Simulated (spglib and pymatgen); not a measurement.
Total pair distribution g(r) of the ideal crystal, all pairs weighted alike, broadened by a Gaussian of σ = 0.08 Å:

```
r (Å) | g(r)
      2.1 |  0.00
      2.2 |  0.01
      2.3 | ## 0.35
      2.4 | ############ 2.13
      2.5 | ################### 3.36
      2.6 | ######## 1.48
      2.7 | ## 0.30
      2.8 | ########## 1.85
      2.9 | ############################## 5.44
      3.0 | ###################### 3.90
      3.1 | ###### 1.08
      3.2 | # 0.15
      3.3 |  0.01
      3.4 |  0.00
      3.5 |  0.00
      3.6 |  0.00
      3.7 |  0.00
      3.8 |  0.00
      3.9 |  0.00
      4.0 |  0.00
      4.1 |  0.07
      4.2 | ##### 0.91
      4.3 | ############## 2.46
      4.4 | ######### 1.68
      4.5 | ########### 2.05
      4.6 | ############### 2.75
      4.7 | ##### 0.91
      4.8 | ## 0.28
      4.9 | ######### 1.66
      5.0 | ############### 2.73
      5.1 | ##### 0.94
      5.2 |  0.07
      5.3 |  0.01
      5.4 | # 0.17
      5.5 | ###### 1.02
      5.6 | ######## 1.50
      5.7 | ######## 1.44
      5.8 | ########### 1.94
      5.9 | ##### 0.94
      6.0 | # 0.12
```

Problem. Pick the candidate that matches the pair distribution.
(A) Pr(NiSn)2, I4/mmm (No. 139), a = b = 4.4314 Å, c = 10.4068 Å, α = β = γ = 90.00°
(B) Pr2GaNi2, Immm (No. 71), a = 4.2707 Å, b = 5.4202 Å, c = 8.6314 Å, α = β = γ = 90.00°
(C) PrMgNi4, F-43m (No. 216), a = b = c = 7.0487 Å, α = β = γ = 90.00°
(D) Pr2MgNi2, P4/mbm (No. 127), a = b = 7.5324 Å, c = 3.8946 Å, α = β = γ = 90.00°

Solution. C, PrMgNi4, F-43m (No. 216), a = b = c = 7.0487 Å, α = β = γ = 90.00°

Other candidates: Pr2GaNi2, DFT-relaxed, Materials Project mp-1207239; Pr(NiSn)2, DFT-relaxed, Materials Project mp-567909; Pr2MgNi2, DFT-relaxed, Materials Project mp-2926.

Coordinates from mp-13436 of the Materials Project (computed, not measured). (spglib and pymatgen; tolerance 0.01 Å.)
